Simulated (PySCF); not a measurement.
Gas-phase reaction: Mo2O6 + 4 F2 = 2 MoOF4 + 2 O2

Computed with PySCF and rigid-rotor harmonic-oscillator thermochemistry at 1 bar. † marks an energy on the PBE0/def2-TZVP geometry and frequencies; other levels use their own. MP2 freezes the core. Open shells (unrestricted): O2 (multiplicity 3); the rest are closed-shell singlets. Mo: scalar-relativistic def2 core potential, no spin-orbit coupling. MP2 isn't extrapolated to the basis-set limit.

PBE/def2-SVP gives ΔH°(298 K) = -1613 kJ.

### Question
What do PBE0/def2-QZVP†, MP2/def2-SVP†, BLYP/def2-TZVP† give?

### Answer
PBE0/def2-QZVP†: -1600 kJ; MP2/def2-SVP†: -1490 kJ; BLYP/def2-TZVP†: -1511 kJ. For scale, ΔH°(298 K) is -1613 kJ at this level, -1547 kJ at ωB97M-V/def2-TZVP†, and runs from -1842 to -1293 kJ over the 17 levels computed († marks an energy on the PBE0/def2-TZVP geometry).
